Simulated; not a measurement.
**GaAs/InP: band offsets and transmission through a thin layer**

Aim: the band alignment of GaAs/InP and what a thin layer of the second crystal passes. The lead is GaAs zinc blende(001) and the layer set into it InP zinc blende(001), on a common net of side 4.066 Å (+0.0 % and -3.5 % against typed lattice constants near PBE's). Layer spacings come from each crystal relaxed along the normal on that net, and the joins take bond lengths estimated from both crystals. The first steps treat the bulk crystals alone.

Calculated with an electronic-structure code; PBE DFT, plane waves, PAW files, in the first sound run; inputs show where later runs differ.

## 1. The starting structure

It takes space group F-43m (No. 216, cubic). The conventional cell has a = 5.750 Å, b = 5.750 Å, c = 5.750 Å, α = 90.00°, β = 90.00°, γ = 90.00°. Nearest to Ga lie 4 As at 2.49 Å. Nearest to As lie 4 Ga at 2.49 Å. Farther neighbours are not listed.

## 2. Relaxing along the normal, strain 0, crystal GaAs zinc blende(001)

The crystal is held to the common net and relaxed along the normal.

input.yaml reads:

```yaml
crystal:
  lattice:
    - [4.066, 0.0, 0.0]
    - [0.0, 4.066, 0.0]
    - [0.0, 0.0, 5.7498653588]
  atoms:
    - { symbol: Ga, position: [0.0, 0.0, 0.0] }
    - { symbol: As, position: [0.5, 0.0, 0.25] }
    - { symbol: Ga, position: [0.5, 0.5, 0.5] }
    - { symbol: As, position: [0.0, 0.5, 0.75] }
kpoints:
  mp_grid: { grid: [6, 6, 4] }
scf:
  occupations: { method: fixed }
  max_iter: 120
hamiltonian:
  xc: pbe
output: {}
relax:
  f_tol: 0.01
  max_steps: 40
  cell: { fix: [a, b, angles] }
```

Run with:

```console
$ dft run input.yaml --threads 4 --pin off --max-ram 10240MiB --backend cpu --events-out ev --progress --plain --runs-dir out
```

Numbers of over 12 decimals in the logs are rounded to 6 here.

Log:

```text
Engine: dft, aarch64-unknown-linux-gnu
Pseudopotentials: kind: paw
Pseudopotential: Ga, paw, valence charge 13, recommended cutoff 420 eV (normal), Ga.paw
Pseudopotential: As, paw, valence charge 15, recommended cutoff 420 eV (normal), As.paw
Functional definition: PBE
  parameter kappa = 0.804
  parameter beta = 0.066725
  exchange = pbe_x(kappa = kappa, mu = beta*pi^2/3)
  correlation = pbe_c(beta = beta)
Crystal: 4 atoms, lattice volume = 95.059 Å³
Basis set: ecut = 420 eV, 1875 PW (Γ), exchange–correlation on 60×60×80 points (8 copies of the dense FFT grid, shifted against one another)
Bands: 34, of which v1, the nominal top of the filled ones, is band 28 counted from 1 (27 counted from 0)
Symmetry: 16 space group operations
Space group: I-4m2 (ITA 119), of the structure as read, at distance tolerance 4.6e-5 Å
k-points: 30 of 144 (time reversal used)
Non-local potential: Ga, projectors of the file, l = 0: 2, l = 1: 2, l = 2: 3, l = 3: 1
Non-local potential: As, projectors of the file, l = 0: 2, l = 1: 2, l = 2: 3, l = 3: 1
PAW form: soft (Blöchl's): semilocal exchange-correlation on the pseudo side does not see the compensation charge
PAW one-centre angular grid: Ga, 590 points (default); XC on 64 Gauss nodes
PAW one-centre angular grid: As, 590 points (default); XC on 64 Gauss nodes
Initial density: superposition of atomic densities (neutral atoms: chi_scale 0, normalization atom), corrected by the library's trained network
Initial wavefunctions: pseudopotential atomic-orbital guess
Functional: x = pbe(κ = 0.804, μ = 0.219515), c = pbe(β = 0.066725)
SCF iter   1: F=—  HF=-17279.705024 eV  |F-HF|=—  |Δ(HF+E_count)|=         —  Δρ=1.76e-3  dr2=5.19e-3  ethr=1.77e-3  ⟨swp⟩=4.4  Hψ=3332  notcnv=0  defer=103
preconditioner: auto → Resta (q_TF=auto, 2.498 Å⁻¹)  ε∞=3.5  [insulator: Δε(μ)=0.133 eV  Ē_g=14.470 eV  n_scr=28 (ndim 8)  ℏωp=22.9 eV  f_vac=0.103  ε∞_Penn≈3.5]
SCF iter   2: F=—  HF=-17279.702384 eV  |F-HF|=—  |Δ(HF+E_count)|=   2.64e-3  Δρ=9.71e-4  dr2=1.39e-3  ethr=9.27e-6  ⟨swp⟩=2.0  Hψ=1860  notcnv=0  defer=120
SCF iter   3: F=—  HF=-17279.702298 eV  |F-HF|=—  |Δ(HF+E_count)|=   8.64e-5  Δρ=5.04e-4  dr2=3.07e-4  ethr=2.48e-6  ⟨swp⟩=2.0  Hψ=1566  notcnv=0  defer=90
automatic band count: iteration 3 solves 33 bands in place of 34: the levels show a gap, and the empty bands left out lie too high to hold charge; the band table lists the bands solved (type scf.n_extra_bands for more)
SCF iter   4: F=—  HF=-17279.702247 eV  |F-HF|=—  |Δ(HF+E_count)|=   5.08e-5  Δρ=1.98e-4  dr2=5.25e-5  ethr=5.49e-7  ⟨swp⟩=2.0  Hψ=1541  notcnv=0  defer=88
SCF iter   5: F=—  HF=-17279.702290 eV  |F-HF|=—  |Δ(HF+E_count)|=   4.30e-5  Δρ=7.03e-5  dr2=4.25e-6  ethr=9.38e-8  ⟨swp⟩=2.0  Hψ=1506  notcnv=0  defer=25
SCF iter   6: F=—  HF=-17279.702293 eV  |F-HF|=—  |Δ(HF+E_count)|=   2.74e-6  Δρ=1.17e-5  dr2=1.33e-7  ethr=7.60e-9  ⟨swp⟩=2.0  Hψ=1806  notcnv=0  defer=44
SCF iter   7: F=-17279.702293 eV  HF=-17279.702293 eV  |F-HF|=1.09e-8  |Δ(HF+E_count)|=   2.80e-7  Δρ=4.96e-6  dr2=1.86e-8  ethr=1.79e-10  ⟨swp⟩=4.0  Hψ=3625  notcnv=0
SCF 1 converged in 7 iterations: F = -17279.702293 eV  dr2 = 1.86e-8
  greatest PAW one-centre occupation: 0.999 electrons in one spin orbital (limit 2), on the As atom at site 3 (counted from 0), in its partial waves of l = 2
relax step   1: F+E_penalty+E_count = -17279.70229287 eV  Δ(F+E_penalty+E_count) = +0.000e0 eV  max|allowed force component| = 7.665e-17 eV/Å  Δτ_max = 0.0000 Å  P = -0.186 GPa  Ω = 95.059 Å³  fix = [a, b, alpha, beta, gamma]  reactions: a -0.118, b -0.118 GPa  (7 SCF iters, dr2 threshold 1.00e-7 eV, accepted)
Crystal: 4 atoms, lattice volume = 94.763 Å³
Initial density: handed on by an earlier stage of this run
Initial wavefunctions: those handed on with the density
iter 1 solved again at ethr=4.67e-8 eV; its pass at ethr=3.10e-3 eV (dr2=2.62e-5 eV) is discarded
SCF iter   1: F=—  HF=-17279.702657 eV  |F-HF|=—  |Δ(HF+E_count)|=         —  Δρ=1.62e-4  dr2=2.34e-5  ethr=4.67e-8  ⟨swp⟩=3.1  Hψ=4574  notcnv=0  defer=53
automatic band count: iteration 1 solves 32 bands in place of 34: the levels show a gap, and the empty bands left out lie too high to hold charge; the band table lists the bands solved (type scf.n_extra_bands for more)
preconditioner: auto → Resta (q_TF=auto, 2.499 Å⁻¹)  ε∞=3.8  [insulator: Δε(μ)=0.154 eV  Ē_g=13.661 eV  n_scr=28 (ndim 8)  ℏωp=22.9 eV  f_vac=0.091  ε∞_Penn≈3.8]
SCF iter   2: F=—  HF=-17279.702660 eV  |F-HF|=—  |Δ(HF+E_count)|=   2.41e-6  Δρ=9.94e-5  dr2=9.74e-6  ethr=4.18e-8  ⟨swp⟩=1.0  Hψ=960  notcnv=0  defer=54
SCF iter   3: F=-17279.702661 eV  HF=-17279.702661 eV  |F-HF|=8.47e-8  |Δ(HF+E_count)|=   1.07e-6  Δρ=1.28e-5  dr2=1.69e-7  ethr=4.63e-10  ⟨swp⟩=3.0  Hψ=3923  notcnv=0
SCF 2 converged in 3 iterations: F = -17279.702661 eV  dr2 = 1.69e-7
relax step   2: F+E_penalty+E_count = -17279.70266075 eV  Δ(F+E_penalty+E_count) = -3.679e-4 eV  max|allowed force component| = 3.903e-17 eV/Å  Δτ_max = 0.0000 Å  P = +0.004 GPa  Ω = 94.763 Å³  energy of the carried Pulay correction = +5.980e-5 eV  fix = [a, b, alpha, beta, gamma]  reactions: a +0.012, b +0.012 GPa  (3 SCF iters, dr2 threshold 2.60e-7 eV, accepted)
Initial wavefunctions: pseudopotential atomic-orbital guess (no wavefunctions were taken with the density)
iter 1 solved again at ethr=1.83e-7 eV; its pass at ethr=3.10e-3 eV (dr2=1.02e-4 eV) is discarded
SCF iter   1: F=—  HF=-17279.702597 eV  |F-HF|=—  |Δ(HF+E_count)|=         —  Δρ=1.25e-5  dr2=1.56e-7  ethr=1.83e-7  ⟨swp⟩=2.0  Hψ=5471  notcnv=0  defer=120
preconditioner: auto → Resta (q_TF=auto, 2.499 Å⁻¹)  ε∞=3.5  [insulator: Δε(μ)=0.153 eV  Ē_g=14.472 eV  n_scr=28 (ndim 8)  ℏωp=22.9 eV  f_vac=0.092  ε∞_Penn≈3.5]
SCF iter   2: F=—  HF=-17279.702599 eV  |F-HF|=—  |Δ(HF+E_count)|=   2.49e-6  Δρ=8.84e-6  dr2=7.05e-8  ethr=2.79e-10  ⟨swp⟩=2.0  Hψ=1805  notcnv=0  defer=64
SCF iter   3: F=—  HF=-17279.702599 eV  |F-HF|=—  |Δ(HF+E_count)|=   8.09e-8  Δρ=4.80e-6  dr2=2.89e-8  ethr=1.26e-10  ⟨swp⟩=2.8  Hψ=1496  notcnv=0  defer=64
SCF iter   4: F=—  HF=-17279.702600 eV  |F-HF|=—  |Δ(HF+E_count)|=   5.93e-8  Δρ=1.15e-6  dr2=1.54e-9  ethr=5.16e-11  ⟨swp⟩=2.0  Hψ=1502  notcnv=0  defer=64
SCF iter   5: F=—  HF=-17279.702600 eV  |F-HF|=—  |Δ(HF+E_count)|=  5.86e-10  Δρ=5.24e-7  dr2=1.96e-10  ethr=2.74e-12  ⟨swp⟩=2.0  Hψ=1805  notcnv=0  defer=64
SCF iter   6: F=-17279.702600 eV  HF=-17279.702600 eV  |F-HF|=1.46e-11  |Δ(HF+E_count)|=  3.09e-10  Δρ=1.23e-7  dr2=1.05e-11  ethr=1.00e-12  ⟨swp⟩=4.4  Hψ=3674  notcnv=0
SCF 3 converged in 6 iterations: F = -17279.702600 eV  dr2 = 1.05e-11
relax step   3: F+E_penalty+E_count = -17279.70259951 eV  Δ(F+E_penalty+E_count) = +6.125e-5 eV  max|allowed force component| = 4.163e-17 eV/Å  Δτ_max = 0.0000 Å  P = +0.004 GPa  Ω = 94.763 Å³  fix = [a, b, alpha, beta, gamma]  reactions: a +0.012, b +0.012 GPa  stress off target by 1.13e-2 GPa on what of the cell is left free  SCF on the basis re-selected at this cell (its energy is not comparable with the rows above)  (6 SCF iters)
basis re-selected at this cell: Δ(F+E_penalty+E_count) = +6.125e-5 eV, ΔP = -0.000 GPa vs the last step (what re-selecting the basis moved, of the pressure what is left beyond the Pulay correction that the steps carried, after the strain that the cell walked since its last selection, with what the two solves' SCF thresholds leave and, on support functions, any second-order correction that the steps lacked; it is no m [...]
SCF converged after 6 iterations
Free energy (F): -17279.702600 eV
Harris-Foulkes:  -17279.702600 eV  (|F-HF|=1.46e-11)
Internal energy: -17279.702600 eV  (E = F + TS)
E sigma→0 (E₀):  -17279.702600 eV
Fermi energy:    7.564129 eV
--- Per-component energies (eV) ---
  E_band       = -654.317663
  E_kinetic    = 436.435185
  E_local      = -7969.013982  (includes V_loc(G=0)·N_el)
  E_nonlocal   = -491.447645
  E_hartree    = 4001.457450
  E_xc         = -295.646899
  E_vxc        = -273.242158  (∫ρ·V_xc dr)
  E_paw        = -7648.978142  (= ΣΔE_a)
  E_vpaw       = -359.963535  (= ΣTr[D̂ρ^β])
  E_aug_tail   = -0.000218  (compensation charges beyond the density's cutoff)
  E_ewald      = -5312.508348
  E_smearing   = -0.000000  (= −TS)
  E_closure    = 0.000000  (closes the sum)
  Σ components = -17279.702600   (vs F -17279.702600, Δ=0.00e0)
--- Forces (eV/Å), atoms counted from 1 ---
  atom   1  Ga     0.00000000    -0.00000000     0.00000000
  atom   2  As    -0.00000000     0.00000000     0.00000000
  atom   3  Ga     0.00000000    -0.00000000     0.00000000
  atom   4  As    -0.00000000     0.00000000     0.00000000
  max |Σ_I F_I| component: 1.02e-16 eV/Å
--- Stress (GPa, compression-positive) ---
        0.011673      -0.000000       0.000000
       -0.000000       0.011673       0.000000
        0.000000       0.000000      -0.011338
  P = ⅓ Tr σ = 0.0040 GPa (0.040 kbar)
--- Relaxed structure (2 steps of the walk, 2 accepted, 1 SCFs on fresh bases) ---
  F+E_penalty+E_count = -17279.70259951 eV   max|allowed force component| = 4.163e-17 eV/Å   (the final SCF, on the basis selected at the relaxed cell)
  cell:  # Å, volume = 94.7630 Å³
    - [4.066, 0, 0]
    - [0, 4.066, 0]
    - [0, 0, 5.731970]
  atoms:
    - { symbol: Ga, position: [0, 0, 0] }
    - { symbol: As, position: [0.500000, 0, 0.25] }
    - { symbol: Ga, position: [0.500000, 0.500000, 0.5] }
    - { symbol: As, position: [0, 0.500000, 0.750000] }
```

The job ended after 5.7 s (4 threads of Arm Neoverse V1, shared host; peak memory 0.4 GiB).

The steps of the relaxation:

```
step  energy less that of the first step (eV)  largest force component (eV/Å)  pressure (GPa)  volume (Å³)
   1                                   0.0000                          0.0000           -0.19        95.06
   2                                  -0.0004                          0.0000            0.00        94.76
  3*                                  -0.0003                          0.0000            0.00        94.76
```

Relaxation steps marked * repeat the geometry before them on a plane-wave basis chosen anew for their cell, so energy and pressure can jump there.

Forces are held to the 16 operations that the run works with; a distortion that breaks them can't arise in this run.

```
     cell as run  before  after  change
           a (Å)   4.066  4.066  +0.0 %
           b (Å)   4.066  4.066  +0.0 %
           c (Å)   5.750  5.732  -0.3 %
volume (Å³/atom)   23.76  23.69  -0.3 %
```

The relaxed structure:

```xyz
4
Lattice="4.0660 0.0000 0.0000 0.0000 4.0660 0.0000 0.0000 0.0000 5.7320" Properties=species:S:1:pos:R:3 pbc="T T T"
Ga    0.0000    0.0000    0.0000
As    2.0330    0.0000    1.4330
Ga    2.0330    2.0330    2.8660
As    0.0000    2.0330    4.2990
```

This step gave:

```yaml
free_energy: -17279.7026 eV
fermi_energy: 7.564 eV
pressure: 0.004003 GPa
```

## 3. The bulk crystal and its band edges, strain 0, crystal GaAs zinc blende(001)

The band edges of this cell are searched, off the mesh as well.

Edit input.yaml of step 2 so:

```diff
@@ -4,3 +4,3 @@
     - [0.0, 4.066, 0.0]
-    - [0.0, 0.0, 5.7498653588]
+    - [0.0, 0.0, 5.7319695586]
   atoms:
@@ -12,2 +12,3 @@
   mp_grid: { grid: [6, 6, 4] }
+  band_path: { path: [VBM, CBM], npoints: 24 }
 scf:
@@ -17,6 +18,7 @@
   xc: pbe
-output: {}
-relax:
-  f_tol: 0.01
-  max_steps: 40
-  cell: { fix: [a, b, angles] }
+output:
+  eigenvalues: true
+checkpoint:
+  write: GaAs.run
+  compress: false
+  write_wavefunctions: false
```

Log:

```text
[...]
Crystal: 4 atoms, lattice volume = 94.763 Å³
Basis set: ecut = 420 eV, 1875 PW (Γ)
Bands: 34, of which v1, the nominal top of the filled ones, is band 28 counted from 1 (27 counted from 0)
Symmetry: 16 space group operations
[...]
k-points: 30 of 144 (time reversal used)
[...]
SCF iter   1: F=—  HF=-17279.705324 eV  |F-HF|=—  |Δ(HF+E_count)|=         —  Δρ=1.76e-3  dr2=5.16e-3  ethr=1.77e-3  ⟨swp⟩=4.5  Hψ=3341  notcnv=0  defer=107
[...]
SCF iter   6: F=-17279.702601 eV  HF=-17279.702601 eV  |F-HF|=2.84e-7  |Δ(HF+E_count)|=   3.24e-6  Δρ=1.04e-5  dr2=8.90e-8  ethr=1.79e-10  ⟨swp⟩=7.9  Hψ=4331  notcnv=0
SCF 1 converged in 6 iterations: F = -17279.702601 eV  dr2 = 8.90e-8
[...]
NSCF: frozen V_eff on 40 k-points
[...]
SCF converged after 6 iterations
Free energy (F): -17279.702601 eV
[...]
Internal energy: -17279.702601 eV  (E = F + TS)
E sigma→0 (E₀):  -17279.702601 eV
Fermi energy:    7.564173 eV
[...]
--- Band table (eV; the first three rows and the last of 30) ---
  k-point 0: bands = [... 24 lower, 5.0278, 7.5482, 7.5482, 7.5642, 7.7178, 9.0981, 9.2164, 11.2718, ... 2 higher]
  k-point 1: bands = [... 24 lower, 5.2719, 5.5029, 6.9390, 6.9390, 9.0611, 9.6531, 9.8532, 10.6468, ... 2 higher]
  k-point 2: bands = [... 24 lower, 5.9657, 5.9657, 5.9657, 5.9657, 9.5475, 9.5475, 10.6951, 10.6951, ... 2 higher]
  k-point 29: bands = [... 24 lower, 4.2417, 4.2417, 4.4310, 4.4310, 11.9751, 11.9751, 12.2694, 12.2694, ... 2 higher]
```

Wall time 9.9 s (4 threads); peak memory 0.38 GiB.

Numbers from this step:

```yaml
gap_on_the_k_mesh: 0.1537 eV
gap_on_path: 0.1537 eV, by band count; negative where bands overlap
edge_places_on_path: 0, 0 1/A along the path
```

Levels at VBM (eV): -6.60, -2.54, -2.54, -0.02, -0.02, 0.00, 0.15, 1.53, 1.65, 3.71, 3.72, 3.72.

The searched edges give 0.154 eV, as on the mesh.

(Part 1 of 5 ends here.)

[Logs are printed without paths, hosts, clocks, repeated set-up lines and the standing remarks that a program may print on its own settings, such as how far it seeks lower states.]

[Hosts, paths, dates, database ids (printed as entryN), source tags and the programs' standing remarks are cut or masked in the printed files.]
